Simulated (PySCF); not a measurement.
Gas-phase reaction: 6 Si(OH)₄ + c-Si₃H₆ → 3 H₃SiOH + 3 Si₂O(OH)₆

Computed with PySCF and rigid-rotor harmonic-oscillator thermochemistry at 1 bar. † marks an energy on the PBE0/def2-TZVP geometry and frequencies; other levels use their own. MP2 and CCSD(T) freeze the core. All species are closed-shell singlets. No R ln 2 is added for the mirror-image form of Si₂O(OH)₆. c-Si₃H₆, H₃SiOH, Si₂O(OH)₆: computed as isolated molecules; such fragments, hydroxides, amides, oligomers or adducts are transient or little studied in the gas. MP2 isn't extrapolated to the basis-set limit; its ΔH°(298 K) is -490.3 kJ in def2-SVP and -484.5 kJ in def2-TZVPP. CCSD(T) isn't extrapolated to the basis-set limit. The harmonic model lacks anharmonicity and excited electronic states, which grow with temperature; levels with a mode under 35 cm⁻¹ are left out. Internal rotation in Si(OH)₄, H₃SiOH, Si₂O(OH)₆ is treated as a harmonic vibration of one conformer, which makes the entropy rough.

| level | ΔE electronic, kJ | ΔH°(298 K), kJ | ΔS°(298 K), J/K | ΔG°(1600 K), kJ |
|---|---|---|---|---|
| CCSD(T)/def2-SVP† | -474 | -476 | -155 | -221 |
| M06-2X/def2-TZVP† | -499 | -502 | -155 | -246 |
| MP2/def2-SVP† | -488 | -490 | -155 | -235 |
| PBE/def2-SVP | -413 | -413 | -203 | -74 |
| PBE/def2-TZVP† | -379 | -381 | -155 | -126 |
| PBE0/def2-TZVP | -407 | -409 | -155 | -154 |
| r2SCAN/def2-TZVP† | -448 | -450 | -155 | -195 |
| ωB97M-V/def2-TZVP† | -488 | -490 | -155 | -235 |
| ωB97X-V/def2-TZVP† | -479 | -481 | -155 | -226 |
ΔH° is lowest at M06-2X/def2-TZVP† and highest at PBE/def2-TZVP†. No reference value is set beside these.
